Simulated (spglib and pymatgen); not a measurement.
## Cu3B5Pt9 structure problem

A powder of Cu3B5Pt9 is hexagonal.

Simulated powder pattern, Co Kα, λ = 1.79026 Å (kinematic, ideal powder, no thermal factors, no anomalous dispersion; the 18 strongest lines at most, above 1 %, up to 2θ = 90°):

```json
[
 {"2θ (°)": "26.42", "I/Imax (%)": "7.7"},
 {"2θ (°)": "35.19", "I/Imax (%)": "50"},
 {"2θ (°)": "37.72", "I/Imax (%)": "49"},
 {"2θ (°)": "40.09", "I/Imax (%)": "33"},
 {"2θ (°)": "42.37", "I/Imax (%)": "29"},
 {"2θ (°)": "44.54", "I/Imax (%)": "23"},
 {"2θ (°)": "46.63", "I/Imax (%)": "7.6"},
 {"2θ (°)": "48.66", "I/Imax (%)": "77"},
 {"2θ (°)": "50.63", "I/Imax (%)": "100"},
 {"2θ (°)": "54.39", "I/Imax (%)": "22"},
 {"2θ (°)": "59.75", "I/Imax (%)": "50"},
 {"2θ (°)": "74.42", "I/Imax (%)": "15"},
 {"2θ (°)": "83.56", "I/Imax (%)": "15"},
 {"2θ (°)": "85.06", "I/Imax (%)": "14"},
 {"2θ (°)": "85.08", "I/Imax (%)": "9.9"},
 {"2θ (°)": "88.06", "I/Imax (%)": "18"},
 {"2θ (°)": "88.08", "I/Imax (%)": "8.3"},
 {"2θ (°)": "89.56", "I/Imax (%)": "36"}
]
```

### Question
What lattice and cell parameters give these lines?

### Answer
Centring P, a = b = 9.0462 Å, c = 2.9604 Å, α = β = 90.00°, γ = 120.00°. Lines: 26.42° (2 0 -2 0), 35.19° (2 1 -3 0), 37.72° (1 0 -1 1), 40.09° (3 0 -3 0), 42.37° (1 1 -2 1), 44.54° (2 0 -2 1), 46.63° (2 2 -4 0), 48.66° (3 1 -4 0), 50.63° (2 1 -3 1), 54.39° (4 0 -4 0), 59.75° (2 2 -4 1)+(3 2 -5 0), 74.42° (0002), 83.56° (3 3 -6 1), 85.06° (4 2 -6 1), 85.08° (2 1 -3 2), 88.06° (4 3 -7 0), 88.08° (3 0 -3 2), 89.56° (5 1 -6 1). The structure behind the pattern has space group P-62m (No. 189); the lines alone need not fix it.

Structure: Materials Project mp-1105186, relaxed with DFT. By spglib and pymatgen, symprec 0.01 Å.
